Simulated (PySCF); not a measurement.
Gas-phase reaction: Hg + Cl2 = HgCl2

Method: PySCF energies plus ideal-gas RRHO corrections (1 bar). † marks an energy on the PBE0/def2-TZVP geometry and frequencies. MP2 and CCSD(T) freeze the core. All species are closed-shell singlets. B3LYP is the form with VWN-RPA correlation. Hg: scalar-relativistic def2 core potential, no spin-orbit coupling. MP2 isn't extrapolated to the basis-set limit; its ΔH°(298 K) is -167.7 kJ in def2-SVP and -188.5 kJ in def2-TZVPP. CCSD(T) isn't extrapolated to the basis-set limit; its ΔH°(298 K) is -172.0 kJ in def2-SVP and -188.5 kJ in def2-TZVPP. The harmonic model lacks anharmonicity and excited electronic states, which grow with temperature; levels with a mode under 35 cm⁻¹ are left out. Soft modes under 120 cm⁻¹ make the harmonic entropy rough for HgCl2.

```
level                ΔE electronic, kJ  ΔH°(298 K), kJ  ΔS°(298 K), J/K  ΔG°(2000 K), kJ
-------------------  -----------------  --------------  ---------------  ---------------
B3LYP/def2-TZVP†                  -175            -174             -109               36
BLYP/def2-TZVP†                   -154            -153             -109               56
CCSD(T)/def2-TZVPP†               -190            -188             -109               21
MP2/def2-SVP†                     -169            -168             -109               42
MP2/def2-TZVPP†                   -190            -189             -109               21
LDA/def2-TZVP†                    -221            -219             -109              -10
ωB97M-V/def2-TZVP†                -218            -217             -109               -7
```
ΔH° is lowest at LDA/def2-TZVP† and highest at BLYP/def2-TZVP†. No reference value is set beside these.
